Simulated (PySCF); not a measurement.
Gas-phase reaction: C₂Cl₄ + 2 CH₂Cl₂ → 2 CCl₄ + C₂H₄

Method: PySCF energies plus ideal-gas RRHO corrections (1 bar). Table values come from the NASA 1993 polynomials. † marks an energy on the PBE0/def2-TZVP geometry and frequencies; other levels use their own. MP2 and CCSD(T) freeze the core. 6-31G* has spherical d functions here. All species are closed-shell singlets. B3LYP is the form with VWN-RPA correlation. For this reaction the table lies outside the span of B3LYP, CCSD(T), M06-2X, MP2, PBE0, r2SCAN, ωB97M-V, ωB97X-V in their largest bases here; which side is off was not settled. MP2 isn't extrapolated to the basis-set limit; its ΔH°(298 K) is 65.0 kJ in def2-SVP and 77.9 kJ in def2-TZVPP. CCSD(T) isn't extrapolated to the basis-set limit; its ΔH°(298 K) is 65.5 kJ in def2-SVP and 79.5 kJ in def2-TZVPP. The harmonic model lacks anharmonicity and excited electronic states, which grow with temperature; levels with a mode under 35 cm⁻¹ are left out. Soft modes under 120 cm⁻¹ make the harmonic entropy rough for C₂Cl₄. The table's entry may be an old estimate for C₂Cl₄ (not checked at source).

```json
[
 {"level": "table", "ΔH°(298 K), kJ": "63.8", "minus table": "-", "ΔG°(600 K), kJ": "87.9"},
 {"level": "B3LYP/6-31G*", "ΔH°(298 K), kJ": "109.3", "minus table": "45.5", "ΔG°(600 K), kJ": "133.2"},
 {"level": "CCSD(T)/def2-TZVPP†", "ΔH°(298 K), kJ": "79.5", "minus table": "15.7", "ΔG°(600 K), kJ": "103.4"},
 {"level": "MP2/def2-SVP†", "ΔH°(298 K), kJ": "65.0", "minus table": "1.2", "ΔG°(600 K), kJ": "88.8"},
 {"level": "PBE/def2-SVP", "ΔH°(298 K), kJ": "74.0", "minus table": "10.2", "ΔG°(600 K), kJ": "97.7"},
 {"level": "PBE/def2-TZVP†", "ΔH°(298 K), kJ": "87.5", "minus table": "23.7", "ΔG°(600 K), kJ": "111.4"},
 {"level": "PBE0/def2-TZVP", "ΔH°(298 K), kJ": "95.2", "minus table": "31.4", "ΔG°(600 K), kJ": "119.1"}
]
```
